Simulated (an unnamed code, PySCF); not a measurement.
System: C4H8N (charge 0, doublet). It need not be the lowest isomer of its formula. SMILES: [NH]C1CCC1
Coordinates optimised at B3LYP-D3(BJ)/def2-TZVP (unnamed code):
```xyz
13

C     -1.4797     0.2249     0.2610
C     -0.5610    -1.0190     0.1979
C      0.6640    -0.0828     0.2497
C     -0.2834     1.1057    -0.1700
N      1.7601    -0.3669    -0.6019
H     -1.7959     0.4481     1.2803
H     -2.3548     0.2338    -0.3866
H     -0.6063    -1.5134    -0.7729
H     -0.6584    -1.7652     0.9855
H      0.9935     0.0891     1.2849
H     -0.1285     2.0610     0.3292
H     -0.2507     1.2494    -1.2498
H      2.4410     0.3931    -0.4893
```
Charge 0, spin multiplicity 2.


Property: enthalpy of formation at 298 K (from the atomisation energy, B3LYP-D3(BJ)/def2-TZVP harmonic zero-point and thermal terms from PySCF, and the atoms' enthalpies of formation in the G2/97 table; no spin-orbit terms, and no core term in the frozen-core levels), in kcal/mol. Correlated levels leave the core frozen unless marked. Open shells are spin-unrestricted. No spin-orbit coupling. Non-relativistic. The coupled-cluster limit lacks core correlation, which all-electron functionals hold. Basis-set limits of correlation are two-point, X^-3; Hartree-Fock from the larger set. [CCSD(T)-MP2]/basis is that difference in the basis named.

| level | program | enthalpy of formation at 298 K (kcal/mol) |
|---|---|---|
| HF/cc-pVDZ | unnamed code | 399.2 |

Q: Estimate the value at RI-MP2/CBS(cc-pVTZ,cc-pVQZ)+[CCSD(T)-MP2]/cc-pVTZ as computed with the unnamed code.

A: 60.0 kcal/mol, so HF/cc-pVDZ differs from it by 339.2 kcal/mol.
